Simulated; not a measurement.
Checking a run of the unnamed code on Rb2TiCl6 (Fm-3m, 9 atoms in the cell). The aim is a self-consistent single point with DFT, LDA (PW92), plane waves, default PAW files made with PBE.

Cell that was meant: a = 7.0147 Å, b = 7.0147 Å, c = 7.0147 Å, α = 60.00°, β = 60.00°, γ = 60.00°.

Part of the input:

Input for the unnamed code:
```yaml
    - { symbol: Cl, position_ang: [4.960146, 7.569183, 4.960146] }
    - { symbol: Cl, position_ang: [4.960146, 4.960146, 2.351109] }
    - { symbol: Cl, position_ang: [4.960146, 4.960146, 7.569183] }
basis:
  ecutrho_ratio: 1
kpoints:
  mp_grid:
    grid: [4, 4, 4]
```

Log, with long lists cut:

```
WARN basis.ecutwfc = 420 eV, the default
WARN basis.ecutrho_ratio = 1 (ecutrho = 420 eV) is below the records' recommended cutoff
   [... lines left out ...]
PAW frozen core: Cl, regenerated for the run's functional, and the local potential with it
Initial density: superposition of atomic densities (neutral atoms: chi_scale 0, normalization atom), corrected by the library's trained network
Initial wavefunctions: pseudopotential atomic-orbital guess
Eigensolver: davidson
Functional: x = slater, c = lda
SCF iter   1: F=—  HF=-15073.253846 eV  |F-HF|=—  |Δ(HF+E_count)|=         —  Δρ=7.12e-3  dr2=1.53e-1  ethr=1.77e-3  ⟨swp⟩=8.4  Hψ=1685  notcnv=0
all-band conjugate gradients solve this SCF's bands
preconditioner: auto → Resta (q_TF=auto, 2.226 Å⁻¹)
SCF iter   2: F=—  HF=-15073.238053 eV  |F-HF|=—  |Δ(HF+E_count)|=   1.58e-2  S|Δr|=   2.92e-5  Δρ=5.23e-3  dr2=8.39e-2  ethr=2.12e-4  ⟨swp⟩=2.0  Hψ=608  notcnv=0
   [... lines left out ...]
SCF iter   6: F=—  HF=-15073.224288 eV  |F-HF|=—  |Δ(HF+E_count)|=   1.07e-5  S|Δr|=   8.28e-8  Δρ=3.55e-5  dr2=4.28e-6  ethr=7.63e-8  ⟨swp⟩=2.0  Hψ=581  notcnv=0
SCF iter   7: F=—  HF=-15073.224288 eV  |F-HF|=—  |Δ(HF+E_count)|=   1.22e-7  S|Δr|=   2.68e-8  Δρ=9.17e-6  dr2=3.39e-7  ethr=5.94e-9  ⟨swp⟩=2.9  Hψ=584  notcnv=0
SCF iter   8: F=-15073.224288 eV  HF=-15073.224288 eV  |F-HF|=2.98e-9  |Δ(HF+E_count)|=   9.57e-9  S|Δr|=   7.34e-9  Δρ=1.74e-6  dr2=1.11e-8  ethr=1.39e-10  ⟨swp⟩=11.6  Hψ=1654  notcnv=0
SCF 1 converged in 8 iterations: F = -15073.224288 eV  dr2 = 1.11e-8
Stability not checked (fill_not_monotonic)
Free energy (F): -15073.224288 eV
F+E_penalty+E_count: -15073.224289 eV  (lagrangian_ev)
Internal energy: -15073.224288 eV  (E = F + TS)
E sigma→0 (E₀):  -15073.224288 eV
Entropy (-TS):   0.000000 eV (0.000 meV/atom)
Fermi energy:    3.498179 eV
--- Forces (eV/Å), atoms counted from 1 ---
  atom   1  Rb    -0.00000000    -0.00000000    -0.00000000
  atom   2  Rb     0.00000000    -0.00000000    -0.00000000
   [... lines left out ...]
  P = ⅓ Tr σ = -1.3514 GPa (-13.514 kbar)
  The stress holds the Pulay correction, which leaves out the density cutoff's part. Without it, at fixed plane waves, as pw.x and ABINIT print it …
settings of this run that can trade accuracy for cost: basis.ecutrho_ratio < 4. Do not mix this run's numbers with those of runs without the same settings …
```

### Question
Can these results be used? Check the input.

### Answer
The run is not sound. The fault is a density cutoff or grid that is too coarse. The charge density holds wave vectors up to twice those of the orbitals (four times the energy cutoff), and augmentation charges need more still. To fix it, restore the density cutoff. The run converged in 8 iterations without an error; against the sound input the free energy drops by 62.7 meV/atom, the pressure goes from -2.49 to -1.35 GPa, the largest force goes from 0.303 to 0.325 eV/Å and the gap on the mesh goes from 1.994 to 2.008 eV. The full log also holds (shortened here): “WARN basis.ecutrho_ratio = 1 (ecutrho = 420 eV) is below the records' recommended cutoff”. At a fixed set of plane waves, without the program's Pulay estimate, the pressure is -1.41 GPa against -2.50 GPa.

The sound input it was made from differs as follows (other fixes are possible):
```diff
-basis:
-  ecutrho_ratio: 1
```

With that input, the run converged in 8 iterations: free energy E − TS (on the zero of these files) -15072.6597 eV; top of the valence band (on the code's own zero) 2.31 eV; gap on the k-point mesh 1.99 eV; pressure -2.49 GPa; largest force (vector length) 0.303 eV/Å (DFT, LDA (PW92), plane waves, default PAW files made with PBE).

On the sound input: the starting cell was generated: these elements placed on a structure prototype, without a prior relaxation; it need not be a known phase or ordering of this composition. The unnamed code's pressure includes its estimate of the finite-basis (Pulay) stress.
